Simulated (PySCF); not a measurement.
Gas-phase reaction: 3 BF + HBNH + 5 H2 ⇌ BF3.NH3 + 3 BH3

Energies from PySCF, thermal terms from the rigid-rotor harmonic-oscillator model, ideal gas at 1 bar. † marks an energy on the PBE0/def2-TZVP geometry and frequencies; other levels use their own. CCSD(T) freezes the core. All species are closed-shell singlets. Adducts (BF3.NH3) have no counterpoise correction, and HF, PBE, BLYP, B3LYP and PBE0 lack dispersion. HBNH, BF3.NH3: computed as isolated molecules; such fragments, hydroxides, amides, oligomers or adducts are transient or little studied in the gas. CCSD(T) isn't extrapolated to the basis-set limit; its ΔH°(298 K) is -700.1 kJ in def2-SVP and -681.7 kJ in def2-TZVPP. The harmonic model lacks anharmonicity and excited electronic states, which grow with temperature; levels with a mode under 35 cm⁻¹ are left out. Internal rotation in BF3.NH3 is treated as a harmonic vibration of one conformer, which makes the entropy rough.

| level | ΔE electronic, kJ | ΔH°(298 K), kJ | ΔS°(298 K), J/K | ΔG°(2000 K), kJ |
|---|---|---|---|---|
| BLYP/def2-TZVP† | -705 | -617 | -598 | 647 |
| CCSD(T)/def2-TZVPP† | -769 | -682 | -598 | 583 |
| HF/def2-TZVP† | -819 | -732 | -598 | 533 |
| M06-2X/def2-TZVP† | -814 | -726 | -598 | 538 |
| PBE/def2-SVP | -838 | -756 | -592 | 490 |
| PBE0/def2-TZVP | -861 | -773 | -598 | 491 |
ΔH° is lowest at PBE0/def2-TZVP and highest at BLYP/def2-TZVP†. No reference value is set beside these.
